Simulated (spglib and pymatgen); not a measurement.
Space group P-1 (No. 2); a = 7.0159 Å, b = 7.8749 Å, c = 9.8830 Å, α = 102.18°, β = 102.25°, γ = 114.84°

| atom | site | symmetry | x | y | z |
|---|---|---|---|---|---|
| Na | 2i | 1 | 0.3437 | 0.2320 | 0.0160 |
| Na | 2i | 1 | 0.7382 | 0.2752 | 0.4215 |
| Co | 2i | 1 | 0.2450 | 0.3076 | 0.4188 |
| Si | 2i | 1 | 0.9098 | 0.2874 | 0.1379 |
| Si | 2i | 1 | 0.2346 | 0.9277 | 0.1979 |
| Si | 2i | 1 | 0.3877 | 0.6282 | 0.2586 |
| Si | 2i | 1 | 0.1896 | 0.3809 | 0.7520 |
| O | 2i | 1 | 0.0187 | 0.2081 | 0.8024 |
| O | 2i | 1 | 0.1516 | 0.4469 | 0.1325 |
| O | 2i | 1 | 0.5740 | 0.6218 | 0.1823 |
| O | 2i | 1 | 0.7533 | 0.3979 | 0.1403 |
| O | 2i | 1 | 0.1140 | 0.3548 | 0.5817 |
| O | 2i | 1 | 0.4266 | 0.5979 | 0.4160 |
| O | 2i | 1 | 0.9363 | 0.2091 | 0.2728 |
| O | 2i | 1 | 0.2146 | 0.8961 | 0.0222 |
| O | 2i | 1 | 0.6049 | 0.1578 | 0.7305 |
| O | 2i | 1 | 0.3447 | 0.1608 | 0.2805 |

**Question.** Which lines does a powder of this crystal give with Mo Kα radiation (λ = 0.71073 Å)?

**Answer.** Simulated powder pattern, Mo Kα, λ = 0.71073 Å (kinematic, ideal powder, no thermal factors, no anomalous dispersion; the 30 strongest lines at most, above 1 %, up to 2θ = 45°):

```
2θ (°)  I/Imax (%)                hkl
------  ----------  -----------------
6.06           100              (010)
6.20            22           (0 -1 1)
6.76            43           (-1 0 1)
8.08            24           (1 -1 1)
8.97            42     (002)+(0 -1 2)
10.21           77           (1 1 -1)
10.63           47           (1 -2 0)
12.13           52              (020)
12.23           24           (-1 2 1)
12.41           18           (0 -2 2)
12.77           94           (0 -1 3)
12.82           15           (-2 0 1)
13.12           15           (2 -2 0)
13.29           41           (-2 1 2)
13.61           57           (2 -1 1)
13.63           36              (200)
13.69           20           (1 1 -3)
14.78           29           (0 -2 3)
15.05           21           (-1 2 2)
15.62           46           (-2 2 2)
15.74           31              (201)
16.82           22           (2 -3 1)
16.83           15              (112)
17.24           49           (0 -3 1)
21.06           17           (2 2 -3)
22.05           21           (-2 0 5)
22.75           16           (2 -2 4)
23.40           33  (-4 2 1)+(-1 3 3)
24.47           19              (221)
24.59           20           (-2 4 2)
```

Structure: Materials Project mp-18096, relaxed with DFT. Worked out with spglib and pymatgen to 0.01 Å.
